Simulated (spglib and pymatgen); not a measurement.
Space group P4/mcc (No. 124); a = b = 6.159 Å, c = 4.973 Å, α = β = γ = 90.00°

```
atom  site  symmetry       x       y       z
----  ----  --------  ------  ------  ------
Ta      8m       m..  0.3378  0.1626  0.0000
Ni      2a       422  0.0000  0.0000  0.2500
P       2c       422  0.5000  0.5000  0.2500
```

Task: List all atoms of the conventional cell.

Result: 12 atoms, in fractional coordinates:

```tsv
atom	x	y	z
Ta	0.1626	0.3378	0.5000
Ta	0.1626	0.6622	0.0000
Ta	0.3378	0.1626	0.0000
Ta	0.3378	0.8374	0.5000
Ta	0.6622	0.1626	0.5000
Ta	0.6622	0.8374	0.0000
Ta	0.8374	0.3378	0.0000
Ta	0.8374	0.6622	0.5000
Ni	0.0000	0.0000	0.2500
Ni	0.0000	0.0000	0.7500
P	0.5000	0.5000	0.2500
P	0.5000	0.5000	0.7500
```

Structure: Materials Project mp-1103001, relaxed with DFT. Worked out with spglib and pymatgen to 0.01 Å.
